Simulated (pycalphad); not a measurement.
An equivalent pycalphad script:

```python
from pycalphad import Database, equilibrium, calculate, variables as v
import numpy as np
db = Database('COST507.tdb')
comps = ['MG', 'LI', 'VA']
phases = ['BCC_A2', 'HCP_A3', 'LIQUID']
eq = equilibrium(db, comps, phases, {v.X('LI'): 0.882, v.T: np.arange(1150, 349, -20), v.P: 101325, v.N: 1}, output=['HM', 'SM'])
```

All values are pycalphad results on the COST 507 light-alloy database (1999) (1 atm), not direct measurements. These are 1990s assessments: newer ones move some temperatures and phases. Phase fractions are per mole of atoms.

Results at three of the temperatures:

```
T = 750.00 K, P = 101325 Pa, N = 1 mol of atoms
G = -33308 J/mol, H = 15231 J/mol, S = 64.72 J/(mol K)  (SER reference)
chemical potentials (J/mol): Mg -48280, Li -31305
phase             fraction      x(Mg)      x(Li)
LIQUID              1.0000     0.1180     0.8820
```

```
T = 630.00 K, P = 101325 Pa, N = 1 mol of atoms
G = -25840 J/mol, H = 11713 J/mol, S = 59.61 J/(mol K)  (SER reference)
chemical potentials (J/mol): Mg -39349, Li -24032
phase             fraction      x(Mg)      x(Li)
LIQUID              1.0000     0.1180     0.8820
```

```
T = 390.00 K, P = 101325 Pa, N = 1 mol of atoms
G = -13884 J/mol, H = 1277 J/mol, S = 38.87 J/(mol K)  (SER reference)
chemical potentials (J/mol): Mg -27520, Li -12060
phase             fraction      x(Mg)      x(Li)
BCC_A2              1.0000     0.1180     0.8820
```

Changes of the phase set, refined by bisection:

| T (K) | phases above | phases below |
|---|---|---|
| 533.4 | liquid | bcc + liquid |
| 488.8 | bcc + liquid | bcc |

BCC_A2 is bcc.
